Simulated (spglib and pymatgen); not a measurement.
## Yb(FeGe)6: a form to analyse

Space group P6/mmm (No. 191); a = 5.0441 Å, b = 5.0441 Å, c = 8.0515 Å, α = 90.00°, β = 90.00°, γ = 120.00°

| atom | site | symmetry | x | y | z |
|---|---|---|---|---|---|
| Yb | 1a | 6/mmm | 0.0000 | 0.0000 | 0.0000 |
| Fe | 6i | 2mm | 0.5000 | 0.5000 | 0.2503 |
| Ge | 2c | -6m2 | 0.3333 | 0.6667 | 0.0000 |
| Ge | 2d | -6m2 | 0.3333 | 0.6667 | 0.5000 |
| Ge | 2e | 6mm | 0.0000 | 0.0000 | 0.3440 |

Task: List the spots of the zero-order Laue zone for the beam along [111].

Result: one of each Friedel pair, out to 0.78 1/Å (kinematic intensities, thin crystal, no double diffraction; above 0.5 % of the strongest):

| hkl | g (1/Å) | d (Å) | I (%) |
|---|---|---|---|
| 1 0 -1 | 0.260 | 3.840 | 1.2 |
| 0 1 -1 | 0.260 | 3.840 | 1.2 |
| 2 -1 -1 | 0.415 | 2.407 | 0.7 |
| 1 -2 1 | 0.415 | 2.407 | 0.7 |
| 2 -2 0 | 0.458 | 2.184 | 100 |
| 1 1 -2 | 0.468 | 2.137 | 84 |
| 2 0 -2 | 0.521 | 1.920 | 65 |
| 0 2 -2 | 0.521 | 1.920 | 65 |
| 3 -1 -2 | 0.655 | 1.528 | 0.8 |
| 1 -3 2 | 0.655 | 1.528 | 0.8 |
| 3 -3 0 | 0.687 | 1.456 | 30 |
| 2 1 -3 | 0.711 | 1.406 | 11 |
| 1 2 -3 | 0.711 | 1.406 | 11 |
| 3 0 -3 | 0.781 | 1.280 | 9.3 |
| 0 3 -3 | 0.781 | 1.280 | 9.3 |

Structure: Materials Project mp-1104694, relaxed with DFT. Worked out with spglib and pymatgen to 0.01 Å.
